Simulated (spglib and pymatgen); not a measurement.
Li2Al in Cmcm

Space group Cmcm (No. 63); a = 4.585 Å, b = 9.666 Å, c = 4.431 Å, α = β = γ = 90.00°

```json
[
 {"atom": "Li", "site": "4c", "symmetry": "m2m", "x": "0.0000", "y": "0.2414", "z": "0.7500"},
 {"atom": "Li", "site": "4c", "symmetry": "m2m", "x": "0.0000", "y": "0.4101", "z": "0.2500"},
 {"atom": "Al", "site": "4c", "symmetry": "m2m", "x": "0.0000", "y": "0.0750", "z": "0.2500"}
]
```

Question: Do the factor-group analysis of the Γ-point phonons.

Answer: Point group mmm, 6 atoms in the primitive cell, 18 modes. Γ = 3Ag + 3B1g + 3B3g + 3B1u + 3B2u + 3B3u. Acoustic: B1u + B2u + B3u. IR active: 2B1u + 2B2u + 2B3u. Raman active: 3Ag + 3B1g + 3B3g. Silent: none. (Labels as in phonopy's character tables, standard setting.)

The structure is the DFT-relaxed one (GGA, GGA+U or r2SCAN) of Materials Project entry mp-1210753. Analysis: spglib and pymatgen, 0.01 Å.
